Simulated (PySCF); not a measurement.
Gas-phase reaction: 2 GeH3F + 2 F2 = 2 GeF3 + 3 H2

Energies from PySCF (xtb for GFN2), thermal terms from the rigid-rotor harmonic-oscillator model, ideal gas at 1 bar. † marks an energy on the PBE0/def2-TZVP geometry and frequencies; other levels use their own. 6-31G* has spherical d functions here. Open shells (unrestricted): GeF3 (multiplicity 2); the rest are closed-shell singlets. GFN2 has no spin-polarisation term. B3LYP is the form with VWN-RPA correlation. Ge: all electrons, no relativistic terms. GeF3: computed as isolated molecules; such fragments, hydroxides, amides, oligomers or adducts are transient or little studied in the gas. The harmonic model lacks anharmonicity and excited electronic states, which grow with temperature; levels with a mode under 35 cm⁻¹ are left out.

ΔH° and ΔS° at 298 K: B3LYP/def2-TZVP† -1025 kJ, 83 J/K; BLYP/def2-TZVP† -1013 kJ, 83 J/K; GFN2-xTB -864 kJ, 131 J/K; HF/6-31G* -1083 kJ, 79 J/K; HF/def2-TZVP† -1146 kJ, 83 J/K.

Problem. With the heat capacities included, give log10 K (1 bar) at 500, 1200, 1400, 1600, 2500 K from B3LYP/def2-TZVP†, BLYP/def2-TZVP†, GFN2-xTB, HF/6-31G*, HF/def2-TZVP†.

Solution. 
```
T (K)  B3LYP/def2-TZVP†  BLYP/def2-TZVP†  GFN2-xTB  HF/6-31G*  HF/def2-TZVP†
-----  ----------------  ---------------  --------  ---------  -------------
500               111.7            110.4      97.4      117.5          124.4
1200               50.0             49.5      45.6       52.5           55.3
1400               43.8             43.3      40.3       45.8           48.3
1600               39.0             38.6      36.3       40.8           43.0
2500               27.1             26.8      26.2       28.2           29.6
```
